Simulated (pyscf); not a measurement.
Single points on ωB97X-D3(BJ)/def2-SVP structures (PySCF, gas phase).

Question: H₃Si–O–SiH₃ (SMILES [SiH3]O[SiH3]) + H₃C–OH (SMILES CO) → H₃C–O–SiH₃ (SMILES CO[SiH3]) + HO–SiH₃ (SMILES O[SiH3])
Surface: singlet. Broken: O–Si, H–O. Formed: O–Si, H–O. Give ΔE‡ and ΔE from ωB97M-D3(BJ)/def2-TZVP, relative to the separated reactants.

Answer: ΔE‡ = 23.4 kcal/mol, ΔE = +3.7 kcal/mol. Zero-point energy shifts the barrier by -0.7 kcal/mol. It is a four-centre exchange, with an imaginary mode of 834i cm⁻¹. On the reactant side the descent ends in a complex (not fully relaxed), 4.5 kcal/mol under the separated species and 28.0 kcal/mol under the saddle at ωB97X-D3(BJ)/def2-TZVP. On the product side the descent ends in a complex (not fully relaxed), 6.7 kcal/mol under the separated species and 25.8 kcal/mol under the saddle at ωB97X-D3(BJ)/def2-TZVP. H₃C–O–SiH₃ lies 23.7 kcal/mol over its isomer H₃C–SiH₂–OH (electronic energy, ωB97M-D3(BJ)/def2-TZVP). This is the saddle that the search found; another between the same sides may lie lower.
